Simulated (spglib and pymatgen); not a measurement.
Li2MgH2N2 in Pbcn

Space group Pbcn (No. 60); a = 5.1368 Å, b = 9.7679 Å, c = 5.2360 Å, α = 90.00°, β = 90.00°, γ = 90.00°

```tsv
atom	site	symmetry	x	y	z
Li	4c	.2.	0.0000	0.2542	0.2500
Li	4c	.2.	0.0000	0.0119	0.2500
Mg	4c	.2.	0.0000	0.7387	0.2500
H	8d	1	0.1668	0.4431	0.0501
N	8d	1	0.2281	0.1427	0.4972
```

Do the factor-group analysis of the Γ-point phonons.

Point group mmm, 28 atoms in the primitive cell, 84 modes. Γ = 9Ag + 12B1g + 9B2g + 12B3g + 9Au + 12B1u + 9B2u + 12B3u. Acoustic: B1u + B2u + B3u. IR active: 11B1u + 8B2u + 11B3u. Raman active: 9Ag + 12B1g + 9B2g + 12B3g. Silent: 9Au. (Labels as in phonopy's character tables, standard setting.)

State what symmetry allows for the dielectric, piezoelectric and elastic tensors.


| Quantity | Result |
|---|---|
| Point group | mmm |
| Centre of inversion | yes |
| Chiral (Sohncke) group | no |
| Spontaneous polarisation | forbidden |
| Dielectric tensor | 3 independent; non-zero ε11, ε22, ε33 |
| Piezoelectric tensor | all zero |
| Elastic tensor | 9 independent; non-zero C11, C12, C13, C22, C23, C33, C44, C55, C66 |

(Cartesian frame: a along x, b in the xy plane; Voigt indices.)

Structure: Materials Project mp-1193106, relaxed with DFT. (spglib and pymatgen; tolerance 0.01 Å.)
